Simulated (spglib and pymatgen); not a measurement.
SmGePd: one structure

Space group Pnma (No. 62); a = 21.530 Å, b = 4.446 Å, c = 7.634 Å, α = β = γ = 90.00°

| atom | site | symmetry | x | y | z |
|---|---|---|---|---|---|
| Sm | 4c | .m. | 0.1670 | 0.7500 | 0.2093 |
| Sm | 4c | .m. | 0.1660 | 0.2500 | 0.7909 |
| Sm | 4c | .m. | 0.0012 | 0.2500 | 0.7167 |
| Ge | 4c | .m. | 0.0729 | 0.2500 | 0.0915 |
| Ge | 4c | .m. | 0.2690 | 0.2500 | 0.0863 |
| Ge | 4c | .m. | 0.3973 | 0.2500 | 0.0875 |
| Pd | 4c | .m. | 0.2373 | 0.2500 | 0.4177 |
| Pd | 4c | .m. | 0.4359 | 0.2500 | 0.4170 |
| Pd | 4c | .m. | 0.0936 | 0.2500 | 0.4217 |

### Question
List the spots of the zero-order Laue zone for the beam along [1 -1 0].

### Answer
one of each Friedel pair, out to 0.70 1/Å (kinematic intensities, thin crystal, no double diffraction; above 0.5 % of the strongest):

| hkl | g (1/Å) | d (Å) | I (%) |
|---|---|---|---|
| 002 | 0.262 | 3.817 | 100 |
| 111 | 0.264 | 3.782 | 5.1 |
| 1 1 -1 | 0.264 | 3.782 | 5.1 |
| 113 | 0.455 | 2.197 | 1.5 |
| 1 1 -3 | 0.455 | 2.197 | 1.5 |
| 004 | 0.524 | 1.908 | 8.3 |
| 115 | 0.694 | 1.441 | 2.1 |
| 1 1 -5 | 0.694 | 1.441 | 2.1 |
| 331 | 0.701 | 1.426 | 1.5 |
| 3 3 -1 | 0.701 | 1.426 | 1.5 |

Coordinates from mp-1208689 of the Materials Project (computed, not measured). Worked out with spglib and pymatgen to 0.01 Å.
